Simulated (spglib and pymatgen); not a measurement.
**Yb(SiPt)$_{2}$ in I4/mmm**

```cif
data_Pt4Si4Yb2
_chemical_formula_sum 'Yb2 Si4 Pt4'
_space_group_name_H-M_alt 'I4/mmm'
_space_group_IT_number 139
_space_group_name_Hall '-I 4 2'
_cell_length_a 4.23131
_cell_length_b 4.23131
_cell_length_c 9.80826
_cell_angle_alpha 90.000
_cell_angle_beta 90.000
_cell_angle_gamma 90.000
loop_
_atom_site_label
_atom_site_type_symbol
_atom_site_symmetry_multiplicity
_atom_site_Wyckoff_symbol
_atom_site_fract_x
_atom_site_fract_y
_atom_site_fract_z
_atom_site_occupancy
Yb1 Yb 2 a 0.00000 0.00000 0.00000 1
Si1 Si 4 e 0.00000 0.00000 0.37822 1
Pt1 Pt 4 d 0.00000 0.50000 0.25000 1
```

Q: Describe the stacking of atomic layers parallel to (100) and the surface mesh of an ideal cut.

A: Surface mesh 4.231 Å × 9.808 Å, angle 90.0°, area 41.50 Å². The stacking repeats (up to a lateral shift) every 2.116 Å. Layers (atoms within 0.1 Å grouped), per mesh:

```csv
layer,height (Å),atoms,gap to next (Å)
1,0.00,Pt2 Si2 Yb,2.12
```

Structure: Materials Project mp-4936, relaxed with DFT. Worked out with spglib and pymatgen to 0.01 Å.
